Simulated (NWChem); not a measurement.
```tsv
	SMILES	formula	geometry optimised at
A	C[N](C)[Be][OH]	C2H7BeNO	PBE-D3(BJ)/def2-SVP
B	C[SiH2]N=C=O	C2H5NOSi	PBE-D3(BJ)/def2-SVP
C	CN[SiH2]F	CH6FNSi	PBE0/def2-SVP
D	[CH3][AlH2]	CH5Al	PBE0/def2-SVP
```

### Question
Rank by dipole moment, lowest first, as NWChem gives it at B97-2/6-31G*. Flexible species stand in one conformer each, which need not be the lowest.

### Answer
D (0.76 D), A (1.31 D), C (2.14 D), B (2.76 D)
